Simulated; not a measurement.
A geometry relaxed with B3LYP-D3(BJ)/def2-TZVP run with an electronic-structure code, charge 0, multiplicity 1:

```xyz
8

C     -0.4235     0.7083    -0.1203
H      1.6170    -0.0171    -0.5490
H      1.2066     0.0216     1.2507
C      0.8532     0.0016     0.2235
C     -0.4285    -0.7097    -0.0910
H     -0.7789     1.4532    -0.8094
O     -1.2566     0.0220     0.8442
H     -0.7893    -1.4799    -0.7486
```

Q: Write the SMILES of this molecule.

A: `C1[C@@H]2O[C@H]12`
